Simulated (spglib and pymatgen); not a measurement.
A powder of CaLaAl₄ is cubic.

Simulated powder pattern, Cu Kα, λ = 1.54184 Å (kinematic, ideal powder, no thermal factors, no anomalous dispersion; the 18 strongest lines at most, above 1 %, up to 2θ = 90°):

| 2θ (°) | I/Imax (%) |
|---|---|
| 19.01 | 43 |
| 21.98 | 21 |
| 31.28 | 67 |
| 36.86 | 100 |
| 38.56 | 16 |
| 44.83 | 1.8 |
| 49.10 | 11 |
| 50.46 | 9.7 |
| 55.68 | 25 |
| 59.38 | 32 |
| 65.26 | 20 |
| 68.66 | 8.2 |
| 69.77 | 4.8 |
| 74.15 | 10 |
| 77.37 | 11 |
| 78.44 | 6.2 |
| 85.80 | 4.8 |
| 86.84 | 2.3 |

Q: What lattice and cell parameters give these lines?

A: With 1/d² = (h² + k² + l²)/a², the values of sin²θ stand in the ratios 3 : 4 : 8 : 11 : 12 : 16 : 19 : 20 : 24 : 27 : 32 : 35 : 36 : 40 : 43 : 44 : 51 : 52. Centring F, a = b = c = 8.088 Å, α = β = γ = 90.00°. Lines: 19.01° (111), 21.98° (200), 31.28° (220), 36.86° (311), 38.56° (222), 44.83° (400), 49.10° (331), 50.46° (420), 55.68° (422), 59.38° (511)+(333), 65.26° (440), 68.66° (531), 69.77° (442)+(600), 74.15° (620), 77.37° (533), 78.44° (622), 85.80° (551)+(711), 86.84° (640). The structure behind the pattern has space group F-43m (No. 216); the lines alone need not fix it.

Structure: Materials Project mp-1227048, relaxed with DFT. By spglib and pymatgen, symprec 0.01 Å.
